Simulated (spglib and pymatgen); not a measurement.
# Lu(FeGe)6: one structure

A powder of Lu(FeGe)6 is hexagonal.

Simulated powder pattern, Cu Kα, λ = 1.54184 Å (kinematic, ideal powder, no thermal factors, no anomalous dispersion; the 18 strongest lines at most, above 1 %, up to 2θ = 90°):

```tsv
2θ (°)	I/Imax (%)
10.82	11
22.94	13
32.87	11
35.29	71
38.87	44
40.98	51
41.84	100
44.33	25
46.86	34
49.00	23
53.50	17
57.89	8.6
63.35	13
65.73	19
67.83	23
74.65	28
79.88	26
87.51	8.9
```

**Question.** Index the lines and give the lattice centring and cell parameters.

**Answer.** Centring P, a = 5.0859 Å, b = 5.0859 Å, c = 8.1740 Å, α = 90.00°, β = 90.00°, γ = 120.00°. Lines: 10.82° (0001), 22.94° (1 0 -1 1), 32.87° (0003), 35.29° (1 1 -2 0), 38.87° (1 0 -1 3), 40.98° (2 0 -2 0), 41.84° (1 1 -2 2), 44.33° (0004), 46.86° (2 0 -2 2), 49.00° (1 1 -2 3), 53.50° (2 0 -2 3), 57.89° (1 1 -2 4), 63.35° (3 0 -3 0), 65.73° (2 1 -3 3), 67.83° (3 0 -3 2), 74.65° (2 2 -4 0), 79.88° (1 1 -2 6), 87.51° (3 1 -4 3). The structure behind the pattern has space group P6/mmm (No. 191); the lines alone need not fix it.

Coordinates from mp-18450 of the Materials Project (computed, not measured). Worked out with spglib and pymatgen to 0.01 Å.
